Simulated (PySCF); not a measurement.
Gas-phase reaction: 2 SnH2 + SnHF3 + 2 H2 → 3 SnH3F

Computed with PySCF (xtb for GFN2) and rigid-rotor harmonic-oscillator thermochemistry at 1 bar. † marks an energy on the PBE0/def2-TZVP geometry and frequencies; other levels use their own. CCSD(T) freezes the core. All species are closed-shell singlets. Sn: scalar-relativistic def2 core potential, no spin-orbit coupling. SnH2, SnHF3, SnH3F: computed as isolated molecules; such fragments, hydroxides, amides, oligomers or adducts are transient or little studied in the gas. CCSD(T) isn't extrapolated to the basis-set limit; its ΔH°(298 K) is -170.3 kJ in def2-SVP and -176.1 kJ in def2-TZVPP. The harmonic model lacks anharmonicity and excited electronic states, which grow with temperature; levels with a mode under 35 cm⁻¹ are left out.

```
level                ΔE electronic, kJ  ΔH°(298 K), kJ  ΔS°(298 K), J/K  ΔG°(1400 K), kJ
-------------------  -----------------  --------------  ---------------  ---------------
CCSD(T)/def2-SVP†                 -189            -170             -239              172
CCSD(T)/def2-TZVPP†               -195            -176             -239              166
GFN2-xTB                           -34             -13             -250              341
PBE/def2-SVP                      -176            -159             -241              185
PBE0/def2-TZVP                    -199            -180             -239              163
LDA/def2-TZVP†                    -249            -230             -239              112
ωB97M-V/def2-TZVP†                -195            -176             -239              166
```
ΔH° is lowest at LDA/def2-TZVP† and highest at GFN2-xTB. No reference value is set beside these.
